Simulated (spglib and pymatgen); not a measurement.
```yaml
crystal:
  lattice:
    - [5.13064, 0.00000, 0.00000]
    - [-2.56532, 4.44326, 0.00000]
    - [0.00000, 0.00000, 7.49495]
  atoms:
    - { symbol: Ta, position: [0.00000, 0.00000, 0.50000] }
    - { symbol: Hg, position: [0.66667, 0.33333, 0.00000] }
    - { symbol: Hg, position: [0.33333, 0.66667, 0.00000] }
    - { symbol: Hg, position: [0.00000, 0.00000, 0.00000] }
    - { symbol: F, position: [0.30078, 0.30078, 0.34833] }
    - { symbol: F, position: [0.69922, 0.69922, 0.65167] }
    - { symbol: F, position: [0.69922, 0.00000, 0.34833] }
    - { symbol: F, position: [0.30078, 0.00000, 0.65167] }
    - { symbol: F, position: [0.00000, 0.69922, 0.34833] }
    - { symbol: F, position: [0.00000, 0.30078, 0.65167] }
```

Q: Give the reciprocal lattice vectors (with 2π) and the volume of the Brillouin zone.

A: rows in 1/Å:
```
1.2246  0.7070  0.0000
0.0000  1.4141  0.0000
0.0000  0.0000  0.8383
```

Zone volume 1.452 Å⁻³.

Q: Reduce the Γ-centred 5×5×3 Monkhorst–Pack mesh by symmetry and time reversal: how many points are left?

A: 12 of 75.

Structure: Materials Project mp-1207124, relaxed with DFT. Worked out with spglib and pymatgen to 0.01 Å.
